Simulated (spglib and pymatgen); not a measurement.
```cif
data_Gd8Rh16
_chemical_formula_sum 'Gd8 Rh16'
_space_group_name_H-M_alt 'Fd-3m :1'
_space_group_IT_number 227
_space_group_name_Hall 'F 4d 2 3 -1d'
_cell_length_a 7.53134
_cell_length_b 7.53134
_cell_length_c 7.53134
_cell_angle_alpha 90.000
_cell_angle_beta 90.000
_cell_angle_gamma 90.000
loop_
_atom_site_label
_atom_site_type_symbol
_atom_site_symmetry_multiplicity
_atom_site_Wyckoff_symbol
_atom_site_fract_x
_atom_site_fract_y
_atom_site_fract_z
_atom_site_occupancy
Gd1 Gd 8 b 0.50000 0.50000 0.50000 1
Rh1 Rh 16 c 0.12500 0.12500 0.12500 1
```

Task: Compute the powder pattern for Fe Kα radiation (λ = 1.93735 Å).

Result: Simulated powder pattern, Fe Kα, λ = 1.93735 Å (kinematic, ideal powder, no thermal factors, no anomalous dispersion; the 30 strongest lines at most, above 1 %, up to 2θ = 90°):

```tsv
2θ (°)	I/Imax (%)	hkl
42.67	41	(220)
50.50	100	(311)
52.92	28	(222)
78.12	15	(422)
83.88	33	(511)+(333)
```

Structure: Materials Project mp-20084, relaxed with DFT. Analysis: spglib and pymatgen, 0.01 Å.
